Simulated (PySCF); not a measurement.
Gas-phase reaction: 2 Li2O = 4 Li + O2

Energies from PySCF (xtb for GFN2), thermal terms from the rigid-rotor harmonic-oscillator model, ideal gas at 1 bar. Table values come from the NASA 1993 polynomials. † marks an energy on the PBE0/def2-TZVP geometry and frequencies; other levels use their own. MP2 and CCSD(T) freeze the core. 6-31G* has spherical d functions here. Open shells (unrestricted): Li (multiplicity 2), O2 (multiplicity 3); the rest are closed-shell singlets. GFN2 has no spin-polarisation term. B3LYP is the form with VWN-RPA correlation. For Li the outer core is correlated in a valence basis, which is rough. For this reaction the table lies outside the span of B3LYP, CCSD(T), M06-2X, MP2, PBE0, r2SCAN, ωB97M-V, ωB97X-V in their largest bases here; which side is off was not settled. MP2 isn't extrapolated to the basis-set limit. CCSD(T) isn't extrapolated to the basis-set limit. The table's entry may be an old estimate for Li2O (not checked at source). Warning, large T1 diagnostic: Li2O (CCSD(T)/def2-TZVPP†).

```tsv
level	ΔH°(298 K), kJ
table	971.1
B3LYP/6-31G*	873.2
B3LYP/def2-TZVP†	893.5
BLYP/def2-TZVP†	904.5
CCSD(T)/def2-TZVPP†	864.4
GFN2-xTB	1679.7
HF/6-31G*	…
HF/def2-TZVP†	523.6
M06-2X/def2-TZVP†	…
MP2/def2-TZVPP†	905.0
PBE/def2-TZVP†	…
ωB97M-V/def2-TZVP†	…
```

**Question.** What belongs in the gaps?

**Answer.** 
- HF/6-31G*, ΔH°(298 K), kJ: 514.7
- M06-2X/def2-TZVP†, ΔH°(298 K), kJ: 913.3
- PBE/def2-TZVP†, ΔH°(298 K), kJ: 846.1
- ωB97M-V/def2-TZVP†, ΔH°(298 K), kJ: 926.1
